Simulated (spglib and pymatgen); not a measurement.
Simulated powder pattern, Cu Kα1, λ = 1.54056 Å (kinematic, ideal powder, no thermal factors, no anomalous dispersion; the 14 strongest lines at most, above 1 %, up to 2θ = 90°):

```json
[
 {"2θ (°)": "33.21", "I/Imax (%)": "25"},
 {"2θ (°)": "33.29", "I/Imax (%)": "11"},
 {"2θ (°)": "33.47", "I/Imax (%)": "100"},
 {"2θ (°)": "37.52", "I/Imax (%)": "12"},
 {"2θ (°)": "42.98", "I/Imax (%)": "8.2"},
 {"2θ (°)": "43.90", "I/Imax (%)": "22"},
 {"2θ (°)": "44.28", "I/Imax (%)": "25"},
 {"2θ (°)": "44.50", "I/Imax (%)": "24"},
 {"2θ (°)": "56.64", "I/Imax (%)": "11"},
 {"2θ (°)": "64.12", "I/Imax (%)": "14"},
 {"2θ (°)": "64.59", "I/Imax (%)": "16"},
 {"2θ (°)": "73.73", "I/Imax (%)": "8.6"},
 {"2θ (°)": "74.58", "I/Imax (%)": "9.5"},
 {"2θ (°)": "74.90", "I/Imax (%)": "9.4"}
]
```

Q: Pick the candidate that matches the pattern.
A. TbNiGe3, Cmmm (No. 65), a = 4.0682 Å, b = 21.5105 Å, c = 4.0874 Å, α = β = γ = 90.00°
B. TbNiGe, Pnma (No. 62), a = 6.9437 Å, b = 4.2178 Å, c = 7.2386 Å, α = β = γ = 90.00°
C. Tb2Ni2Sn, Immm (No. 71), a = 4.2541 Å, b = 5.6255 Å, c = 8.3016 Å, α = β = γ = 90.00°
D. TbNiAs, P-6m2 (No. 187), a = b = 4.0151 Å, c = 3.9315 Å, α = β = 90.00°, γ = 120.00°

A: A, TbNiGe3, Cmmm (No. 65), a = 4.0682 Å, b = 21.5105 Å, c = 4.0874 Å, α = β = γ = 90.00°

Other candidates: TbNiGe, DFT-relaxed, Materials Project mp-21424; TbNiAs, DFT-relaxed, Materials Project mp-1206716; Tb2Ni2Sn, DFT-relaxed, Materials Project mp-1068217.

Structure: Materials Project mp-1087235, relaxed with DFT. Analysis: spglib and pymatgen, 0.01 Å.
